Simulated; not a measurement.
**A self-consistent single point of CsMg6Mn (Amm2, 8 atoms in the cell) with the unnamed code**

Computed with LDA (PW92), default PAW files made with PBE (plane waves; the unnamed code).

This input was run:

Input for the unnamed code:
```yaml
# CsMg6Mn
crystal:
  lattice:
    - [5.35716000, 0.00000000, 0.00000000]
    - [0.00000000, 3.41107000, 5.85327000]
    - [0.00000000, -3.41107000, 5.85327000]
  atoms:
    - { symbol: Cs, position_ang: [2.67858000, 0.00000000, 3.91197447] }
    - { symbol: Mg, position_ang: [2.67858000, -1.72825273, 6.80747008] }
    - { symbol: Mg, position_ang: [2.67858000, 1.72825273, 6.80747008] }
    - { symbol: Mg, position_ang: [0.00000000, -1.90699279, 4.91756626] }
    - { symbol: Mg, position_ang: [0.00000000, 1.90699279, 4.91756626] }
    - { symbol: Mg, position_ang: [0.00000000, -0.00000000, 7.86023922] }
    - { symbol: Mg, position_ang: [0.00000000, -0.00000000, 1.77166776] }
    - { symbol: Mn, position_ang: [2.67858000, -0.00000000, 9.83244001], spin: 4.0 }
basis:
  ecutwfc: 420.0
kpoints:
  mp_grid:
    grid: [5, 4, 4]
hamiltonian:
  xc: lda
  pseudopotentials:
    kind: paw
magnetization:
  spin_polarized: true
scf:
  occupations:
    method: cold
    width: 0.1
output:
  forces: true
  eigenvalues: true
  stress: true
```

Output, abridged:

```
WARN dft: RAYON_NUM_THREADS=1 ignored (pool sized by the plan → 1); use --threads N
Pseudopotentials: kind: paw
Pseudopotential: Cs, paw, valence charge 9
Pseudopotential: Mg, paw, valence charge 10
Pseudopotential: Mn, paw, valence charge 15
Crystal: 8 atoms, lattice volume = 213.921 Å³
Basis set: ecut = 420 eV, 4213 PW (Γ)
Bands: 53, of which v1, the nominal top of the filled ones, is band 42 counted from 1 (41 counted from 0)
Symmetry: 4 space group operations
Space group: Amm2 (ITA 38), of the structure as read, at distance tolerance 6.0e-5 Å
Magnetic group: BNS 38.187 (UNI 285), of the structure as read, at distance tolerance 6.0e-5 Å
k-points: 21 of 80 (time reversal used)
PAW frozen core: Cs, regenerated for the run's functional, and the local potential with it
PAW frozen core: Mg, regenerated for the run's functional, and the local potential with it
PAW frozen core: Mn, regenerated for the run's functional, and the local potential with it
Initial density: superposition of atomic densities (chi_scale 0.1, normalization cell, long waves kept (reshape's long-wave potential 0.00 eV rms))
Starting moments: Σ|m| = 4 μB on 1 of 8 sites
Initial wavefunctions: pseudopotential atomic-orbital guess
Eigensolver: davidson
Functional: x = slater, c = lda
iter 1 solved again at ethr=2.60e-3 eV; its pass at ethr=3.10e-3 eV (dr2=2.18e0 eV) is discarded
SCF iter   1: F=—  HF=-20751.800434 eV  |F-HF|=—  |Δ(HF+E_count)|=         —  Δρ=1.29e-2 (↑1.29e-2 ↓9.68e-3)  dr2=2.24e0  dr2_m=5.98e-2  M=3.901 μB ∫|m|=4.531 μB  β_m=0.30  ethr=2.60e-3  ⟨swp⟩=1.0  Hψ=12055  notcnv=0
Mixer restart at iter 1: flushing history
all-band conjugate gradients solve this SCF's bands
preconditioner: auto → Kerker (q_TF=auto, 2.335 Å⁻¹)
spin=Collinear: Kerker preconditioning applied to the charge; magnetization (m = ρ↑ − ρ↓) channel mixes plain (no charge-response kernel on spin).
SCF iter   2: F=—  HF=-20751.789261 eV  |F-HF|=—  |Δ(HF+E_count)|=   1.12e-2  Δρ=8.82e-3 (↑8.82e-3 ↓7.25e-3)  dr2=1.48e0  dr2_m=1.95e-2  M=3.860 μB ∫|m|=4.528 μB  β_m=0.65  ethr=2.60e-3  ⟨swp⟩=2.1  Hψ=2657  notcnv=0
   [... lines left out ...]
SCF iter  11: F=—  HF=-20751.583155 eV  |F-HF|=—  |Δ(HF+E_count)|=   3.99e-5  S|Δr|=    0.00e0  Δρ=3.12e-4 (↑1.49e-4 ↓3.12e-4)  dr2=5.47e-4  dr2_m=1.54e-5  M=3.873 μB ∫|m|=4.622 μB  β_m=0.62  ethr=9.32e-9  ⟨swp⟩=2.8  Hψ=3954  notcnv=0  defer=135  recentre
SCF iter  12: F=—  HF=-20751.583115 eV  |F-HF|=—  |Δ(HF+E_count)|=   4.03e-5  S|Δr|=    0.00e0  Δρ=3.76e-5 (↑1.78e-5 ↓3.76e-5)  dr2=9.07e-6  dr2_m=3.54e-7  M=3.866 μB ∫|m|=4.617 μB  β_m=0.67  ethr=9.32e-9  ⟨swp⟩=2.5  Hψ=3914  notcnv=0  defer=135
SCF iter  13: F=—  HF=-20751.583114 eV  |F-HF|=—  |Δ(HF+E_count)|=   6.98e-7  S|Δr|=    0.00e0  Δρ=9.50e-6 (↑2.98e-6 ↓9.50e-6)  dr2=2.58e-7  dr2_m=5.25e-8  M=3.866 μB ∫|m|=4.618 μB  β_m=0.84  ethr=9.32e-9  ⟨swp⟩=2.0  Hψ=2331  notcnv=0  defer=135
SCF iter  14: F=-20751.583114 eV  HF=-20751.583114 eV  |F-HF|=4.92e-8  |Δ(HF+E_count)|=   1.19e-8  S|Δr|=    0.00e0  Δρ=3.37e-6 (↑9.25e-7 ↓3.37e-6)  dr2=5.33e-8  dr2_m=3.77e-9  M=3.866 μB ∫|m|=4.618 μB  ethr=1.19e-10  ⟨swp⟩=11.6  Hψ=8969  notcnv=0
SCF 1 converged in 14 iterations: F = -20751.583114 eV  dr2 = 5.33e-8
Stability not checked (fill_not_monotonic)
SCF converged after 14 iterations
Magnetization: 3.8656 μB (43.9328 up, 40.0672 down)
Absolute magnetization: 4.6188 μB (∫|ρ↑−ρ↓|, with the PAW one-centre terms)
Spin contamination: 0.5542 ħ² per cell (⟨S²⟩ above its minimum at these occupations)
Per-site moments (μB) at R_I (Å): [(-0.008490448220479813, 1.390972528671532), (-0.029925874880229148, 1.347740348881886), (-0.029925874880229096, 1.347740348881886), (-0.03330341629282225, 1.2408636982499996), (-0.03330341629282254, [...]
Free energy (F): -20751.583114 eV
Harris-Foulkes:  -20751.583114 eV  (|F-HF|=4.92e-8)
Internal energy: -20751.582337 eV  (E = F + TS)
E sigma→0 (E₀):  -20751.582855 eV
Entropy (-TS):   -0.000778 eV (-0.097 meV/atom)
Fermi energy:    5.806491 eV
--- Per-component energies (eV) ---
  E_band       = -2554.374216
  E_kinetic    = 892.107195
  E_local      = -12950.614673  (includes V_loc(G=0)·N_el)
  E_nonlocal   = 869.960506
  E_hartree    = 4813.991633
  E_xc         = -449.392852
  E_vxc        = -484.705716  (∫ρ·V_xc dr)
  E_paw        = -7781.640796  (= ΣΔE_a)
  E_vpaw       = -509.117385  (= ΣTr[D̂ρ^β])
  E_aug_tail   = -0.000007  (compensation charges beyond the density's cutoff)
  E_ewald      = -6147.550727
  E_core_change = 1.557385  (= ΣΔE_core)
  E_smearing   = -0.000778  (= −TS)
  E_closure    = 0.000000  (closes the sum)
  Σ components = -20751.583114   (vs F -20751.583114, Δ=0.00e0)
--- Forces (eV/Å), atoms counted from 1 ---
  atom   1  Cs     0.00000000    -0.00000000     0.00076923
  atom   2  Mg    -0.00000000    -0.03079375    -0.00876698
  atom   3  Mg     0.00000000     0.03079375    -0.00876698
  atom   4  Mg     0.00000000    -0.12406104    -0.01526061
  atom   5  Mg     0.00000000     0.12406104    -0.01526061
  atom   6  Mg     0.00000000    -0.00000000     0.04512891
  atom   7  Mg     0.00000000     0.00000000    -0.11376883
   [... lines left out ...]
  max |Σ_I F_I| component: 1.65e-5 eV/Å
--- Stress (GPa, compression-positive) ---
       -2.593005       0.000000       0.000000
        0.000000      -1.792450      -0.000000
        0.000000      -0.000000      -1.756721
  P = ⅓ Tr σ = -2.0474 GPa (-20.474 kbar)
  The stress holds the Pulay correction. Without it, at fixed plane waves, as pw.x and ABINIT print it: P = -2.0528 GPa
--- Band table (eV; the first three rows and the last of 42) ---
  k-point 0 ↑: bands = ["-74.8518", "-69.7212", "-69.6778", "-69.6726", "-69.6723", "-69.6349", "-69.6337", "-43.9806", "-43.9564", "-43.9245", "-37.1526", "-37.1453", "-37.1394", "-37.1376", "-37.1362", "-37.1184", "-37.1118", "-37.0944", [...]
  k-point 1 ↑: bands = ["-74.8518", "-69.7212", "-69.6778", "-69.6726", "-69.6724", "-69.6349", "-69.6337", "-43.9806", "-43.9564", "-43.9245", "-37.1525", "-37.1452", "-37.1390", "-37.1376", "-37.1367", "-37.1182", "-37.1118", "-37.0944", [...]
  k-point 2 ↑: bands = ["-74.8518", "-69.7212", "-69.6778", "-69.6725", "-69.6724", "-69.6349", "-69.6337", "-43.9806", "-43.9564", "-43.9245", "-37.1524", "-37.1451", "-37.1381", "-37.1376", "-37.1375", "-37.1181", "-37.1118", "-37.0945", [...]
  k-point 20 ↓: bands = ["-70.8450", "-69.7289", "-69.6782", "-69.6778", "-69.6771", "-69.6433", "-69.6421", "-40.0784", "-40.0390", "-40.0155", "-37.1615", "-37.1540", "-37.1474", "-37.1463", "-37.1429", "-37.1180", "-37.1095", "-37.0962", [...]
```

The run converged in 14 iterations.

The starting cell comes from a database of computed structures (which also holds hypothetical and non-ambient phases and stackings), without a prior relaxation at this level. With one magnetic atom in the cell only a parallel order is possible. The unnamed code's pressure includes its estimate of the finite-basis (Pulay) stress.

Cost on one core of a shared machine: roughly 50 s.
